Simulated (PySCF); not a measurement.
PySCF job for Cl2GeH, SMILES [Cl][GeH][Cl] (connectivity only; charge and spin as stated), charge +1, multiplicity 1, PBE-D3(BJ)/def2-TZVP. The structure is a stationary point at PBE-D3(BJ)/def2-TZVP. The spin state was assumed, not searched. The isomer is the one that the SMILES or the coordinates give; other isomers of the formula were not compared.

```python
import numpy as np
from pyscf import gto, scf, dft, df
from pyscf.hessian import thermo

mol = gto.M(
    atom='''
    Cl    0.00000000    1.76927955    0.54730907
    Ge    0.00000000    0.00000000   -0.51737698
    Cl    0.00000000   -1.76927955    0.54730907
    H     0.00000000    0.00000000   -2.05244491
    ''',
    basis='def2-TZVP',
    charge=1,
    spin=0,
    max_memory=1600,
    verbose=3,
)
mf = dft.RKS(mol, xc='pbe').density_fit(auxbasis='def2-universal-jkfit')
mf.disp = 'd3bj'
mf.grids.level = 3
mf.conv_tol = 1e-11
mf.max_cycle = 100
mf.kernel()

# analytic Hessian; the response equations are solved on a coarser grid
h, args, fine = mf.Hessian(), (mf.mo_energy, mf.mo_coeff, mf.mo_occ), mf.grids
h.max_memory = max(150, 2.5e-5 * df.make_auxmol(mol, mf.with_df.auxbasis).nao * mol.nelec[0] * (mol.nelec[0] + mol.nao))  # MB; small integral blocks
h1ao = h.make_h1(mf.mo_coeff, mf.mo_occ)
mf.grids = dft.Grids(mol).set(level=1).build(with_non0tab=True)
mo1, mo_e1 = h.solve_mo1(*args, h1ao)
mf.grids = fine
hess = h.hess_elec(*args, mo1, mo_e1, h1ao) + h.hess_nuc()
if mf.do_disp():
    hess += h.get_dispersion()
for i in range(mol.natm):  # the analytic DFT Hessian lacks the response of the grid: restore translational invariance
    hess[i, i] -= hess[i].sum(axis=0)
hess = (hess + hess.transpose(1, 0, 3, 2)) / 2
vib = thermo.harmonic_analysis(mol, hess, imaginary_freq=False)
thermo.dump_normal_mode(mol, vib)
th = thermo.thermo(mf, vib['freq_au'][vib['freq_au'] > 0], 298.15, 101325)
thermo.dump_thermo(mol, th)
g0 = mf.nuc_grad_method().set(verbose=0).kernel()

# dipole derivatives [dipole axis, atom, xyz] from the same response
r, irp = mol.intor('int1e_r'), mol.intor('int1e_irp').reshape(3, 3, mol.nao, mol.nao)
sl, dm0, ok = mol.aoslice_by_atom(), np.array(mf.make_rdm1()), []
dmu = np.einsum('a,xt->xat', mol.atom_charges(), np.eye(3))
for a, (_, _, p0, p1) in enumerate(sl):
    dmu[:, a] += 2 * np.einsum('xtij,ij->xt', irp[:, :, :, p0:p1], dm0.reshape(-1, mol.nao, mol.nao).sum(0)[:, p0:p1])
    for u, c, occ, f in [(mo1, mf.mo_coeff, mf.mo_occ, 4)]:
        dmu[:, a] -= f * np.einsum('tui,xuv,vi->xt', u[a], r, c[:, occ > 0], optimize=True)
L = vib['norm_mode']
ir = 974.8801 * (np.einsum('xat,kat->kx', dmu, L) ** 2).sum(1)       # km/mol
apt = np.einsum('xax->a', dmu) / 3
print('mode   freq/cm-1   IR/(km/mol)')
for k, w in enumerate(vib['freq_wavenumber']):
    print(f'{k + 1:4d} {w:11.2f} {ir[k]:13.3f}')
print('max |gradient| / (hartree/bohr):', abs(g0).max())
print('APT charges:', apt.round(4))
```

Output:

```
converged SCF energy = -2997.09817823964

WARN: DFTD3 does not support analytical Hessian, using finite difference


WARN: Mole.unit (angstrom) is changed to Bohr

Mode                                 0                   1                   2
Irrep
Freq [cm^-1]                      148.4034            426.9403            463.9889
Reduced mass [au]                  36.0081              1.1190             34.7164
Force const [Dyne/A]                0.4672              0.1202              4.4035
Char temp [K]                     213.5195            614.2720            667.5768
Normal mode                   x     y     z       x     y     z       x     y     z
       0  Cl                 0.00 -0.08  0.06   -0.02 -0.00 -0.00    0.00 -0.09 -0.06
       1  Ge                -0.00 -0.00 -0.06    0.03  0.00  0.00   -0.00  0.00  0.05
       2  Cl                 0.00  0.08  0.06   -0.02  0.00 -0.00    0.00  0.09 -0.06
       3   H                 0.00 -0.00 -0.06   -0.94 -0.00  0.00    0.00 -0.00  0.06
Mode                                 3                   4                   5
Irrep
Freq [cm^-1]                      521.3171            645.7660           2129.9562
Reduced mass [au]                  44.5977              1.0312              1.0225
Force const [Dyne/A]                7.1411              0.2534              2.7331
Char temp [K]                     750.0592            929.1135           3064.5327
Normal mode                   x     y     z       x     y     z       x     y     z
       0  Cl                -0.00  0.08  0.05    0.00  0.00  0.01    0.00  0.00  0.00
       1  Ge                 0.00 -0.08  0.00   -0.00  0.01  0.00   -0.00 -0.00 -0.01
       2  Cl                -0.00  0.08 -0.05    0.00  0.00 -0.01    0.00 -0.00  0.00
       3   H                -0.00 -0.01  0.00    0.00 -0.98  0.00    0.00  0.00  0.99
temperature 298.1500 [K]
pressure 101325.00 [Pa]
Rotational constants [GHz] 11.25046 2.27708 1.89378
Symmetry number 2
Zero-point energy (ZPE) 0.00988 [Eh]   25937.264 [J/mol]
                           tot       elec      trans        rot        vib
Entropy [J/mol/K]       297.214      0.000    170.774    104.261     22.179
Cv [J/mol/K]             53.363      0.000     12.472     12.472     28.420
Cp [J/mol/K]             61.678      0.000     20.786     12.472     28.420
Internal energy [J/mol]                      3718.434   3718.434  29948.800
Internal energy [Eh]   -2997.08394  -2997.09818
Enthalpy [J/mol]                             6197.391   3718.434  29948.800
Enthalpy [Eh]          -2997.08299
Gibbs free energy [J/mol]                  -44718.967 -27367.036  23336.186
Gibbs free energy [Eh] -2997.11675
mode   freq/cm-1   IR/(km/mol)
   1      148.40         4.841
   2      426.94         0.179
   3      463.99        13.565
   4      521.32        72.877
   5      645.77        25.580
   6     2129.96         9.350
max |gradient| / (hartree/bohr): 3.159974608237827e-05
APT charges: [-0.2073  1.4204 -0.2073 -0.0057]
```

The calculation finished and met its thresholds.
